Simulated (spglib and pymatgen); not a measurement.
## Hf2InC in P6₃/mmc

Space group P6₃/mmc (No. 194); a = b = 3.310 Å, c = 14.773 Å, α = β = 90.00°, γ = 120.00°

```tsv
atom	site	symmetry	x	y	z
Hf	4f	3m.	0.3333	0.6667	0.0823
In	2d	-6m2	0.6667	0.3333	0.2500
C	2a	-3m.	0.0000	0.0000	0.0000
```

Q: Decompose the zone-centre vibrations into irreducible representations and say which are IR or Raman active.

A: Point group 6/mmm, 8 atoms in the primitive cell, 24 modes. Γ = A1g + 2B1g + E1g + 2E2g + 3A2u + 2B2u + 3E1u + 2E2u. Acoustic: A2u + E1u. IR active: 2A2u + 2E1u. Raman active: A1g + E1g + 2E2g. Silent: 2B1g + 2B2u + 2E2u. (Labels as in phonopy's character tables, standard setting.)

Q: Which tensor components does the point group allow?

A: 
| Property | Result |
|---|---|
| Point group | 6/mmm |
| Centre of inversion | yes |
| Chiral (Sohncke) group | no |
| Spontaneous polarisation | forbidden |
| Dielectric tensor | 2 independent; non-zero ε11, ε22, ε33 |
| Piezoelectric tensor | all zero |
| Elastic tensor | 5 independent; non-zero C11, C12, C13, C22, C23, C33, C44, C55, C66 |

(Cartesian frame: a along x, b in the xy plane; Voigt indices.)

The structure is the DFT-relaxed one (GGA, GGA+U or r2SCAN) of Materials Project entry mp-22156. Analysis: spglib and pymatgen, 0.01 Å.
